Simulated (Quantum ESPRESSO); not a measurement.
# VCrB4: parallel moments in the primitive cell

Does VCrB4 keep a moment from a parallel start?

Calculated with Quantum ESPRESSO 7.5; PBE; plane waves with GBRV 1.5 PBE potentials, no spin-orbit coupling.

### 1. Starting point

It takes space group P6/mmm (No. 191, hexagonal). The conventional cell has a = 2.997 Å, b = 2.997 Å, c = 5.935 Å, α = 90.00°, β = 90.00°, γ = 120.00°. Nearest to V lie 12 B at 2.29 Å. Cr has 12 B at 2.27 Å nearest. Nearest to B lie 3 B at 1.73 Å and 3 Cr at 2.27 Å and 3 V at 2.29 Å. Farther neighbours are not listed.

The cell comes from Materials Project 2023-11-01, a database of computed structures, and need not be the stable phase.

### 2. Run 1, typed as ferro +

The signs are those of the starting moments on the seeded atoms, the atoms that are given a moment.

Contents of pw.in:

```
&CONTROL
  calculation = 'scf'
  prefix = 'pwscf'
  outdir = './tmp'
  pseudo_dir = './pseudo'
  disk_io = 'nowf'
/
&SYSTEM
  ibrav = 0
  celldm(1) = 8
  nat = 6
  ntyp = 3
  ecutwfc = 40
  ecutrho = 280
  nbnd = 30
  occupations = 'smearing'
  smearing = 'fd'
  degauss = 0.00999582
  nspin = 2
  starting_magnetization(1) = 0
  starting_magnetization(2) = 0.1786
  starting_magnetization(3) = 0
/
&ELECTRONS
  conv_thr = 1.2d-08
  electron_maxstep = 150
  mixing_beta = 0.3
/
ATOMIC_SPECIES
V      50.9415 v_pbe_v1.4.uspp.F.UPF
Cr     51.9961 cr_pbe_v1.5.uspp.F.UPF
B      10.8100 b_pbe_v1.4.uspp.F.UPF
CELL_PARAMETERS alat
   0.7078682510454    0.0000000000000    0.0000000000000
  -0.3539341255227    0.6130318879311    0.0000000000000
   0.0000000000000    0.0000000000000    1.4019178919932
ATOMIC_POSITIONS crystal
V       0.0000000000    0.0000000000    0.5000000000
Cr      0.0000000000    0.0000000000    0.0000000000
B       0.3333333300    0.6666666700    0.7531560000
B       0.3333333300    0.6666666700    0.2468440000
B       0.6666666700    0.3333333300    0.7531560000
B       0.6666666700    0.3333333300    0.2468440000
K_POINTS automatic
10 10 6 0 0 0
```

Run with:

```bash
OMP_NUM_THREADS=1 mpirun -n 2 pw.x -nk 2 -in pw.in > pw.out
```

Log:

```text
Program PWSCF v.7.5 starts

     Message from routine setup:
     using ibrav=0 with symmetry is DISCOURAGED, use correct ibrav instead

     K-points division:     npool     =       2
     Subspace diagonalization in iterative solution of the eigenvalue problem:

     G-vector sticks info
     --------------------
     sticks:   dense  smooth     PW     G-vecs:    dense   smooth      PW
     Sum         613     361    109                24587    10629    1837

     Using Slab Decomposition

     bravais-lattice index     =            0
     lattice parameter (alat)  =       8.0000  a.u.
     unit-cell volume          =     311.4785 (a.u.)^3
     number of atoms/cell      =            6
     number of atomic types    =            3
     number of electrons       =        39.00
     number of Kohn-Sham states=           30
     kinetic-energy cutoff     =      40.0000  Ry
     charge density cutoff     =     280.0000  Ry
     scf convergence threshold =      1.2E-08
     mixing beta               =       0.3000
     number of iterations used =            8  plain     mixing
     Exchange-correlation=  SLA  PW   PBX  PBC
                           (   1   4   3   4   0   0   0)

     celldm(1)=   8.000000  celldm(2)=   0.000000  celldm(3)=   0.000000
     celldm(4)=   0.000000  celldm(5)=   0.000000  celldm(6)=   0.000000

     crystal axes: (cart. coord. in units of alat)
               a(1) = (   0.707868   0.000000   0.000000 )
               a(2) = (  -0.353934   0.613032   0.000000 )
               a(3) = (   0.000000   0.000000   1.401918 )

     reciprocal axes: (cart. coord. in units 2 pi/alat)
               b(1) = (  1.412692  0.815618 -0.000000 )
               b(2) = (  0.000000  1.631237  0.000000 )
               b(3) = (  0.000000 -0.000000  0.713309 )

     PseudoPot. # 1 for V  read from file:
     v_pbe_v1.4.uspp.F.UPF
     Pseudo is Ultrasoft + core correction, Zval = 13.0
     Generated by new atomic code, or converted to UPF format
     Using radial grid of  853 points,  6 beta functions with:
                l(1) =   0
                l(2) =   0
                l(3) =   1
                l(4) =   1
                l(5) =   2
                l(6) =   2
     Q(r) pseudized with  8 coefficients,  rinner =    1.100   1.100   1.100
                                                       1.100   1.100

     PseudoPot. # 2 for Cr read from file:
     cr_pbe_v1.5.uspp.F.UPF
     Pseudo is Ultrasoft + core correction, Zval = 14.0
     Generated by new atomic code, or converted to UPF format
     Using radial grid of  857 points,  6 beta functions with:
                l(1) =   0
                l(2) =   0
                l(3) =   1
                l(4) =   1
                l(5) =   2
                l(6) =   2
     Q(r) pseudized with  8 coefficients,  rinner =    0.950   0.950   0.950
                                                       0.950   0.950

     PseudoPot. # 3 for B  read from file:
     b_pbe_v1.4.uspp.F.UPF
     Pseudo is Ultrasoft + core correction, Zval =  3.0
     Generated by new atomic code, or converted to UPF format
     Using radial grid of  781 points,  4 beta functions with:
                l(1) =   0
                l(2) =   0
                l(3) =   1
                l(4) =   1
     Q(r) pseudized with  8 coefficients,  rinner =    1.100   1.100   1.100

     atomic species   valence    mass     pseudopotential
     V                13.00    50.94150     V ( 1.00)
     Cr               14.00    51.99610     Cr( 1.00)
     B                 3.00    10.81000     B ( 1.00)

     Starting magnetic structure
     atomic species   magnetization
     V               0.000
     Cr              0.179
     B               0.000

     24 Sym. Ops., with inversion, found

   Cartesian axes

     site n.     atom                  positions (alat units)
         1        V      tau(   1) = (   0.0000000   0.0000000   0.7009589  )
         2        Cr     tau(   2) = (   0.0000000   0.0000000   0.0000000  )
         3        B      tau(   3) = (  -0.0000000   0.4086879   1.0558629  )
         4        B      tau(   4) = (  -0.0000000   0.4086879   0.3460550  )
         5        B      tau(   5) = (   0.3539341   0.2043440   1.0558629  )
         6        B      tau(   6) = (   0.3539341   0.2043440   0.3460550  )

     number of k points=    56  Fermi-Dirac smearing, width (Ry)=  0.0100
                       cart. coord. in units 2pi/alat
        k(    1) = (   0.0000000   0.0000000   0.0000000), wk =   0.0016667
        k(    2) = (   0.0000000   0.0000000   0.1188848), wk =   0.0033333
        k(    3) = (   0.0000000   0.0000000   0.2377695), wk =   0.0033333
        k(    4) = (   0.0000000   0.0000000  -0.3566543), wk =   0.0016667
        k(    5) = (   0.0000000   0.1631237   0.0000000), wk =   0.0100000
        [... 51 further k-points ...]

     Dense  grid:    24587 G-vectors     FFT dimensions: (  32,  32,  60)

     Smooth grid:    10629 G-vectors     FFT dimensions: (  24,  24,  45)

     Check: negative core charge=   -0.000004
     Generating pointlists ...
     new r_m :   0.2233 (alat units)  1.7862 (a.u.) for type    1
     new r_m :   0.2209 (alat units)  1.7672 (a.u.) for type    2
     new r_m :   0.1686 (alat units)  1.3487 (a.u.) for type    3

     Initial potential from superposition of free atoms

     starting charge      37.9976, renormalised to      39.0000

     negative rho (up, down):  1.530E-03 1.231E-03
     Starting wfcs are   36 randomized atomic wfcs

     Self-consistent Calculation

     iteration #  1     ecut=    40.00 Ry     beta= 0.30
     Davidson diagonalization with overlap
     ethr =  1.00E-02,  avg # of iterations =  3.0

     negative rho (up, down):  1.348E-03 1.596E-03

     total energy              =    -343.69962505 Ry
     estimated scf accuracy    <       8.12680225 Ry

     total magnetization       =     1.89 Bohr mag/cell
     absolute magnetization    =     2.13 Bohr mag/cell

     iteration #  2     ecut=    40.00 Ry     beta= 0.30
     Davidson diagonalization with overlap
     ethr =  1.00E-02,  avg # of iterations =  3.1

     negative rho (up, down):  1.274E-03 1.500E-03

     total energy              =    -343.11726945 Ry
     estimated scf accuracy    <      48.18728974 Ry

     total magnetization       =     0.10 Bohr mag/cell
     absolute magnetization    =     0.12 Bohr mag/cell

     iteration #  3     ecut=    40.00 Ry     beta= 0.30
     Davidson diagonalization with overlap
     ethr =  1.00E-02,  avg # of iterations =  2.9

     negative rho (up, down):  1.132E-03 1.821E-03

     total energy              =    -346.17555990 Ry
     estimated scf accuracy    <       1.46460580 Ry

     total magnetization       =     1.91 Bohr mag/cell
     absolute magnetization    =     2.13 Bohr mag/cell

     [... further iterations left out ...]

     iteration # 16     ecut=    40.00 Ry     beta= 0.30
     Davidson diagonalization with overlap
     ethr =  2.88E-09,  avg # of iterations =  2.5

     negative rho (up, down):  1.049E-03 1.917E-03

     total energy              =    -346.38924527 Ry
     estimated scf accuracy    <       0.00000010 Ry

     total magnetization       =     1.03 Bohr mag/cell
     absolute magnetization    =     1.38 Bohr mag/cell

     iteration # 17     ecut=    40.00 Ry     beta= 0.30
     Davidson diagonalization with overlap
     ethr =  2.51E-10,  avg # of iterations =  2.3

     negative rho (up, down):  1.049E-03 1.917E-03

     total energy              =    -346.38924536 Ry
     estimated scf accuracy    <       0.00000004 Ry

     total magnetization       =     1.03 Bohr mag/cell
     absolute magnetization    =     1.38 Bohr mag/cell

     iteration # 18     ecut=    40.00 Ry     beta= 0.30
     Davidson diagonalization with overlap
     ethr =  9.03E-11,  avg # of iterations =  2.1

     negative rho (up, down):  1.048E-03 1.918E-03

     total energy              =    -346.38924539 Ry
     estimated scf accuracy    <       0.00000001 Ry

     total magnetization       =     1.03 Bohr mag/cell
     absolute magnetization    =     1.38 Bohr mag/cell

     iteration # 19     ecut=    40.00 Ry     beta= 0.30
     Davidson diagonalization with overlap
     ethr =  3.28E-11,  avg # of iterations =  2.4

     negative rho (up, down):  1.048E-03 1.917E-03

     Magnetic moment per site  (integrated on atomic sphere of radius R)
     atom   1 (R=0.223)  charge= 10.6653  magn= -0.0928
     atom   2 (R=0.221)  charge= 11.7745  magn=  1.0611
     atom   3 (R=0.169)  charge=  1.3713  magn= -0.0035
     atom   4 (R=0.169)  charge=  1.3713  magn= -0.0035
     atom   5 (R=0.169)  charge=  1.3713  magn= -0.0035
     atom   6 (R=0.169)  charge=  1.3713  magn= -0.0035

     End of self-consistent calculation

     Number of k-points >= 100: set verbosity='high' to print the bands.

     the Fermi energy is    17.0983 ev

!    total energy              =    -346.38924541 Ry
     estimated scf accuracy    <          1.8E-09 Ry
     smearing contrib. (-TS)   =      -0.01512599 Ry
     internal energy E=F+TS    =    -346.37411942 Ry

     The total energy is F=E-TS. E is the sum of the following terms:
     one-electron contribution =    -112.86161057 Ry
     hartree contribution      =      78.88842457 Ry
     xc contribution           =     -54.49456359 Ry
     ewald contribution        =    -257.90636984 Ry

     total magnetization       =     1.03 Bohr mag/cell
     absolute magnetization    =     1.38 Bohr mag/cell

     convergence has been achieved in  19 iterations

=------------------------------------------------------------------------------=
   JOB DONE.
=------------------------------------------------------------------------------=
```

It took 57 s on 2 MPI ranks of Arm Neoverse V2, shared host; peak memory 0.28 GiB; 1.9 min of CPU time.

Spin moment in the atom's sphere by atom:

```csv
atom,spin moment in the atom's sphere (μB)
V1,-0.09
Cr2,1.06
B3,0.00
B4,0.00
B5,0.00
B6,0.00
```

This step gave:

| Property | Result |
| --- | --- |
| smearing term TS | 0.2058 eV |
| magnetization | 1.03 μB |
| absolute magnetization | 1.376 μB |
| final state | ferromagnetic |

(Continued in part 2 of 2.)

[Logs and program files are shortened in this print: banners, set-up blocks, solver, clock and traceback lines can be left out without a mark of their own.]

[Logs are printed without paths, hosts, clocks, repeated set-up lines and the standing remarks that a program may print on its own settings, such as how far it seeks lower states.]

[Hosts, paths, dates, database ids (printed as entryN), source tags and the programs' standing remarks are cut or masked in the printed files.]

[Where a cell is said to come from a database of computed structures, the database is the Materials Project.]
